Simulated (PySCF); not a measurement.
Gas-phase reaction: 2 GeO + CO2 = 2 GeO2 + C

Computed with PySCF (xtb for GFN2) and rigid-rotor harmonic-oscillator thermochemistry at 1 bar. † marks an energy on the PBE0/def2-TZVP geometry and frequencies; other levels use their own. MP2 and CCSD(T) freeze the core. Open shells (unrestricted): C (multiplicity 3, electronic degeneracy 9); the rest are closed-shell singlets. GFN2 has no spin-polarisation term. Spin-orbit splitting is ignored; it lowers the true energy and changes the entropy of C. B3LYP is the form with VWN-RPA correlation. Ge: all electrons, no relativistic terms. GeO2: computed as isolated molecules; such fragments, hydroxides, amides, oligomers or adducts are transient or little studied in the gas. MP2 isn't extrapolated to the basis-set limit; its ΔH°(298 K) is 1054.6 kJ in def2-SVP and 977.8 kJ in def2-TZVPP. CCSD(T) isn't extrapolated to the basis-set limit; its ΔH°(298 K) is 1055.5 kJ in def2-SVP and 974.0 kJ in def2-TZVPP. The harmonic model lacks anharmonicity and excited electronic states, which grow with temperature; levels with a mode under 35 cm⁻¹ are left out. Warning, large T1 diagnostic: GeO, GeO2 (CCSD(T)/def2-SVP†).

| level | ΔE electronic, kJ | ΔH°(298 K), kJ | ΔS°(298 K), J/K | ΔG°(2000 K), kJ |
|---|---|---|---|---|
| B3LYP/def2-TZVP† | 1042 | 1030 | -14 | 1024 |
| CCSD(T)/def2-SVP† | 1067 | 1056 | -14 | 1049 |
| GFN2-xTB | 1281 | 1268 | -7 | 1247 |
| HF/def2-TZVP† | 942 | 931 | -14 | 924 |
| MP2/def2-SVP† | 1066 | 1055 | -14 | 1048 |
| MP2/def2-TZVPP† | 989 | 978 | -14 | 972 |
| PBE/def2-SVP | 1096 | 1084 | -12 | 1073 |
| PBE0/def2-QZVP† | 1038 | 1027 | -14 | 1021 |
| PBE0/def2-TZVP | 1037 | 1026 | -14 | 1020 |
ΔH° is lowest at HF/def2-TZVP† and highest at GFN2-xTB. No reference value is set beside these.
